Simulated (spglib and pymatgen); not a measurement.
TaTe$_{4}$Rh in Pmn2₁

Space group Pmn2₁ (No. 31); a = 3.7824 Å, b = 12.7907 Å, c = 13.5698 Å, α = β = γ = 90.00°

```tsv
atom	site	symmetry	x	y	z
Ta	2a	m..	0.0000	0.0530	0.0037
Ta	2a	m..	0.0000	0.2684	0.4917
Te	2a	m..	0.0000	0.0665	0.3926
Te	2a	m..	0.0000	0.1916	0.8563
Te	2a	m..	0.0000	0.3472	0.0915
Te	2a	m..	0.0000	0.4106	0.6358
Te	2a	m..	0.0000	0.5653	0.3999
Te	2a	m..	0.5000	0.3243	0.3502
Te	2a	m..	0.0000	0.8498	0.1057
Te	2a	m..	0.5000	0.1092	0.1448
Rh	2a	m..	0.5000	0.4646	0.4994
Rh	2a	m..	0.0000	0.7538	0.4924
```

### Question
How many optical modes are there at Γ, of which symmetry, and which show in IR and Raman spectra?

### Answer
Point group mm2, 24 atoms in the primitive cell, 72 modes. Γ = 24A1 + 12A2 + 12B1 + 24B2. Acoustic: A1 + B1 + B2. IR active: 23A1 + 11B1 + 23B2. Raman active: 23A1 + 12A2 + 11B1 + 23B2. Silent: none. (Labels as in phonopy's character tables, standard setting.)…

The structure is the DFT-relaxed one (GGA, GGA+U or r2SCAN) of Materials Project entry mp-1190788. Worked out with spglib and pymatgen to 0.01 Å.
